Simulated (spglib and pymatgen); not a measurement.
Space group F-43m (No. 216); a = 13.6193 Å, b = 13.6193 Å, c = 13.6193 Å, α = 90.00°, β = 90.00°, γ = 90.00°

```json
[
 {"atom": "Y", "site": "16e", "symmetry": ".3m", "x": "0.9063", "y": "0.9063", "z": "0.9063"},
 {"atom": "Y", "site": "24g", "symmetry": "2.mm", "x": "0.0634", "y": "0.2500", "z": "0.2500"},
 {"atom": "Y", "site": "24f", "symmetry": "2.mm", "x": "0.0000", "y": "0.0000", "z": "0.3119"},
 {"atom": "Mg", "site": "16e", "symmetry": ".3m", "x": "0.6716", "y": "0.6716", "z": "0.6716"},
 {"atom": "Co", "site": "16e", "symmetry": ".3m", "x": "0.1096", "y": "0.1096", "z": "0.1096"}
]
```

Question: Describe the stacking of atomic layers parallel to (211) and the surface mesh of an ideal cut.

Answer: Surface mesh 9.630 Å × 23.589 Å, angle 90.0°, area 227.17 Å². The stacking repeats (up to a lateral shift) every 2.780 Å. Layers (atoms within 0.1 Å grouped), per mesh:

```
layer  height (Å)    atoms  gap to next (Å)
-----  ----------  -------  ---------------
1            0.01       Y3             0.18
2            0.18      Mg2             0.17
3            0.35    Mg Y6             0.52
4            0.87      Co2             0.18
5            1.05       Y4             0.35
6            1.40       Y2             0.35
7            1.75       Co             0.34
8            2.09  Co Mg Y             0.70
```

The structure is the DFT-relaxed one (GGA, GGA+U or r2SCAN) of Materials Project entry mp-1207998. (spglib and pymatgen; tolerance 0.01 Å.)
